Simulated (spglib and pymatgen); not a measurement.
Consider the following.

```xyz
8
Lattice="4.2203 0.0000 0.0000 0.0000 2.0868 8.3434 0.0000 -2.0868 8.3434" Properties=species:S:1:pos:R:3 pbc="T T T"
Tb     0.0000     0.0000     1.8099
Nd     2.1102     0.0000    14.8913
Ni     2.1102     0.0000    11.3470
Ni     0.0000     0.0000     5.3276
Ge     2.1102     0.0000     4.1810
Ge     0.0000     0.0000    12.4690
Ge     2.1102     0.0000     9.0578
Ge     0.0000     0.0000     7.6636
```

### Question
Determine the space group and list the independent atoms.

### Answer
Orthorhombic, point group mm2, Pearson symbol oS16; the primitive cell holds 8 atoms. Sites, in one of the equivalent choices of origin:

Space group Amm2 (No. 38); a = 4.2203 Å, b = 4.1736 Å, c = 16.6868 Å, α = β = γ = 90.00°

| atom | site | symmetry | x | y | z |
|---|---|---|---|---|---|
| Tb | 2a | mm2 | 0.0000 | 0.0000 | 0.8915 |
| Nd | 2b | mm2 | 0.5000 | 0.5000 | 0.6076 |
| Ni | 2b | mm2 | 0.5000 | 0.5000 | 0.8200 |
| Ni | 2a | mm2 | 0.0000 | 0.0000 | 0.6807 |
| Ge | 2b | mm2 | 0.5000 | 0.5000 | 0.2494 |
| Ge | 2a | mm2 | 0.0000 | 0.0000 | 0.2528 |
| Ge | 2b | mm2 | 0.5000 | 0.5000 | 0.9572 |
| Ge | 2a | mm2 | 0.0000 | 0.0000 | 0.5407 |

The structure is the DFT-relaxed one (GGA, GGA+U or r2SCAN) of Materials Project entry mp-1217497. Worked out with spglib and pymatgen to 0.01 Å.
